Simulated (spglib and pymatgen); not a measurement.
## Cs2RbInBr6 in Fm-3m

Space group Fm-3m (No. 225); a = 11.9661 Å, b = 11.9661 Å, c = 11.9661 Å, α = 90.00°, β = 90.00°, γ = 90.00°

```
atom  site  symmetry       x       y       z
----  ----  --------  ------  ------  ------
Cs      8c      -43m  0.2500  0.2500  0.2500
Rb      4b      m-3m  0.5000  0.5000  0.5000
In      4a      m-3m  0.0000  0.0000  0.0000
Br     24e      4m.m  0.0000  0.0000  0.2263
```

Question: Expand the sites to the full conventional cell.

Answer: 40 atoms, in fractional coordinates:

```csv
atom,x,y,z
Cs,0.2500,0.2500,0.2500
Cs,0.2500,0.2500,0.7500
Cs,0.2500,0.7500,0.2500
Cs,0.2500,0.7500,0.7500
Cs,0.7500,0.2500,0.2500
Cs,0.7500,0.2500,0.7500
Cs,0.7500,0.7500,0.2500
Cs,0.7500,0.7500,0.7500
Rb,0.0000,0.0000,0.5000
Rb,0.0000,0.5000,0.0000
Rb,0.5000,0.0000,0.0000
Rb,0.5000,0.5000,0.5000
In,0.0000,0.0000,0.0000
In,0.0000,0.5000,0.5000
In,0.5000,0.0000,0.5000
In,0.5000,0.5000,0.0000
Br,0.0000,0.0000,0.2263
Br,0.0000,0.0000,0.7737
Br,0.0000,0.2263,0.0000
Br,0.0000,0.2737,0.5000
Br,0.0000,0.5000,0.2737
Br,0.0000,0.5000,0.7263
Br,0.0000,0.7263,0.5000
Br,0.0000,0.7737,0.0000
Br,0.2263,0.0000,0.0000
Br,0.2263,0.5000,0.5000
Br,0.2737,0.0000,0.5000
Br,0.2737,0.5000,0.0000
Br,0.5000,0.0000,0.2737
Br,0.5000,0.0000,0.7263
Br,0.5000,0.2263,0.5000
Br,0.5000,0.2737,0.0000
Br,0.5000,0.5000,0.2263
Br,0.5000,0.5000,0.7737
Br,0.5000,0.7263,0.0000
Br,0.5000,0.7737,0.5000
Br,0.7263,0.0000,0.5000
Br,0.7263,0.5000,0.0000
Br,0.7737,0.0000,0.0000
Br,0.7737,0.5000,0.5000
```

Structure: Materials Project mp-996941, relaxed with DFT. Worked out with spglib and pymatgen to 0.01 Å.
